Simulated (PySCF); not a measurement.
Gas-phase reaction: 3 SiH₂F + 3 SiF₃ → 3 SiF₄ + c-Si₃H₆

Energies from PySCF, thermal terms from the rigid-rotor harmonic-oscillator model, ideal gas at 1 bar. † marks an energy on the PBE0/def2-TZVP geometry and frequencies; other levels use their own. CCSD(T) freezes the core. 6-31G* has spherical d functions here. Open shells (unrestricted): SiH₂F (multiplicity 2), SiF₃ (multiplicity 2); the rest are closed-shell singlets. B3LYP is the form with VWN-RPA correlation. SiH₂F, c-Si₃H₆: computed as isolated molecules; such fragments, hydroxides, amides, oligomers or adducts are transient or little studied in the gas. CCSD(T) isn't extrapolated to the basis-set limit; its ΔH°(298 K) is -1003.5 kJ in def2-SVP and -1031.0 kJ in def2-TZVPP. The harmonic model lacks anharmonicity and excited electronic states, which grow with temperature; levels with a mode under 35 cm⁻¹ are left out.

```
level               ΔE electronic, kJ  ΔH°(298 K), kJ  ΔS°(298 K), J/K  ΔG°(1800 K), kJ
------------------  -----------------  --------------  ---------------  ---------------
B3LYP/def2-TZVP†                 -947            -930             -440             -185
BLYP/def2-TZVP†                  -895            -878             -440             -133
CCSD(T)/def2-SVP†               -1021           -1004             -440             -258
HF/6-31G*                        -833            -816             -449              -52
M06-2X/def2-TZVP†               -1001            -984             -440             -239
PBE/def2-SVP                     -976            -959             -437             -220
PBE/def2-TZVP†                   -960            -943             -440             -198
PBE0/def2-SVP†                  -1010            -993             -440             -248
PBE0/def2-TZVP                   -995            -978             -440             -233
r2SCAN/def2-TZVP†                -979            -962             -440             -216
ωB97M-V/def2-TZVP†              -1059           -1042             -440             -297
```
ΔH° is lowest at ωB97M-V/def2-TZVP† and highest at HF/6-31G*. No reference value is set beside these.
